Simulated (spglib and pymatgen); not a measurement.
```cif
data_Ba4Zn8
_chemical_formula_sum 'Ba4 Zn8'
_space_group_name_H-M_alt 'C2/c'
_space_group_IT_number 15
_space_group_name_Hall '-C 2yc'
_cell_length_a 9.50399
_cell_length_b 7.57435
_cell_length_c 5.07439
_cell_angle_alpha 90.000
_cell_angle_beta 121.180
_cell_angle_gamma 90.000
loop_
_atom_site_label
_atom_site_type_symbol
_atom_site_symmetry_multiplicity
_atom_site_Wyckoff_symbol
_atom_site_fract_x
_atom_site_fract_y
_atom_site_fract_z
_atom_site_occupancy
Ba1 Ba 4 e 0.00000 0.31300 0.25000 1
Zn1 Zn 8 f 0.33333 0.40407 0.08523 1
```

Problem. Do the factor-group analysis of the Γ-point phonons.

Solution. Point group 2/m, 6 atoms in the primitive cell, 18 modes. Γ = 4Ag + 5Bg + 4Au + 5Bu. Acoustic: Au + 2Bu. IR active: 3Au + 3Bu. Raman active: 4Ag + 5Bg. Silent: none. (Labels as in phonopy's character tables, standard setting.)

The structure is the DFT-relaxed one (GGA, GGA+U or r2SCAN) of Materials Project entry mp-30435. Analysis: spglib and pymatgen, 0.01 Å.
